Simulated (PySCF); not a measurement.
Gas-phase reaction: SiI4 + N = 2 I2 + SiN

Computed with PySCF and rigid-rotor harmonic-oscillator thermochemistry at 1 bar. † marks an energy on the PBE0/def2-TZVP geometry and frequencies; other levels use their own. Open shells (unrestricted): N (multiplicity 4), SiN (multiplicity 2); the rest are closed-shell singlets. I: scalar-relativistic def2 core potential, no spin-orbit coupling. The harmonic model lacks anharmonicity and excited electronic states, which grow with temperature; levels with a mode under 35 cm⁻¹ are left out. Soft modes under 120 cm⁻¹ make the harmonic entropy rough for SiI4.

ΔH° and ΔS° at 298 K: BLYP/def2-TZVP† 126 kJ, 168 J/K; M06-2X/def2-TZVP† 280 kJ, 168 J/K; PBE/def2-TZVP† 197 kJ, 168 J/K; PBE0/def2-QZVP† 268 kJ, 168 J/K; PBE0/def2-SVP† 295 kJ, 168 J/K; PBE0/def2-TZVP 279 kJ, 168 J/K.

Q: With the heat capacities included, give log10 K (1 bar) at 500, 800, 1000, 1800, 2500 K from BLYP/def2-TZVP†, M06-2X/def2-TZVP†, PBE/def2-TZVP†, PBE0/def2-QZVP†, PBE0/def2-SVP†, PBE0/def2-TZVP.

A: 
```
T (K)  BLYP/def2-TZVP†  M06-2X/def2-TZVP†  PBE/def2-TZVP†  PBE0/def2-QZVP†  PBE0/def2-SVP†  PBE0/def2-TZVP
-----  ---------------  -----------------  --------------  ---------------  --------------  --------------
500               -4.4              -20.6           -11.9            -19.3           -22.1           -20.4
800                0.2               -9.9            -4.4             -9.1           -10.8            -9.8
1000               1.7               -6.3            -2.0             -5.7            -7.1            -6.3
1800               4.2               -0.3             2.1              0.1            -0.7            -0.2
2500               5.0                1.8             3.5              2.0             1.5             1.8
```
